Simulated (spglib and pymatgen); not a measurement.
Simulated powder pattern, Cu Kα, λ = 1.54184 Å (kinematic, ideal powder, no thermal factors, no anomalous dispersion; the 14 strongest lines at most, above 1 %, up to 2θ = 90°):

| 2θ (°) | I/Imax (%) |
|---|---|
| 12.82 | 11 |
| 25.80 | 15 |
| 25.82 | 44 |
| 29.90 | 100 |
| 42.77 | 37 |
| 42.81 | 37 |
| 50.63 | 7.8 |
| 50.66 | 15 |
| 50.67 | 7.7 |
| 53.09 | 19 |
| 62.12 | 12 |
| 70.43 | 16 |
| 70.48 | 16 |
| 78.39 | 12 |

Q: Pick the candidate that matches the pattern.
A) Sr4SeS3, C2/m (No. 12), a = 14.3184 Å, b = 4.3170 Å, c = 7.4816 Å, α = γ = 90.00°, β = 100.04°
B) SrEu4O5, I4/m (No. 87), a = b = 8.0375 Å, c = 5.0824 Å, α = β = γ = 90.00°
C) SrEuS2, R-3m, hexagonal axes (No. 166), a = b = 4.2250 Å, c = 20.7204 Å, α = β = 90.00°, γ = 120.00°

A: C, SrEuS2, R-3m, hexagonal axes (No. 166), a = b = 4.2250 Å, c = 20.7204 Å, α = β = 90.00°, γ = 120.00°

Other candidates: Sr4SeS3, DFT-relaxed, Materials Project mp-1218371; SrEu4O5, DFT-relaxed, Materials Project mp-769800.

The structure is the DFT-relaxed one (GGA, GGA+U or r2SCAN) of Materials Project entry mp-1218296. By spglib and pymatgen, symprec 0.01 Å.
